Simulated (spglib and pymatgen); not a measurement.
Simulated powder pattern, Co Kα, λ = 1.79026 Å (kinematic, ideal powder, no thermal factors, no anomalous dispersion; the 14 strongest lines at most, above 1 %, up to 2θ = 90°):

| 2θ (°) | I/Imax (%) |
|---|---|
| 26.53 | 2.8 |
| 37.87 | 100 |
| 46.84 | 19 |
| 54.64 | 39 |
| 61.74 | 2.2 |
| 68.40 | 36 |
| 80.94 | 23 |
| 87.01 | 1.6 |

Pick the candidate that matches the pattern.
(A) SrHfO3, Pm-3m (No. 221), a = b = c = 4.1412 Å, α = β = γ = 90.00°
(B) SrVO3, Pm-3m (No. 221), a = b = c = 3.9009 Å, α = β = γ = 90.00°
(C) Sr4Bi2O, I4mm (No. 107), a = b = 5.0300 Å, c = 17.6522 Å, α = β = γ = 90.00°

B, SrVO3, Pm-3m (No. 221), a = b = c = 3.9009 Å, α = β = γ = 90.00°

Other candidates: SrHfO3, DFT-relaxed, Materials Project mp-4551; Sr4Bi2O, DFT-relaxed, Materials Project mp-1218382.

The structure is the DFT-relaxed one (GGA, GGA+U or r2SCAN) of Materials Project entry mp-18717. (spglib and pymatgen; tolerance 0.01 Å.)
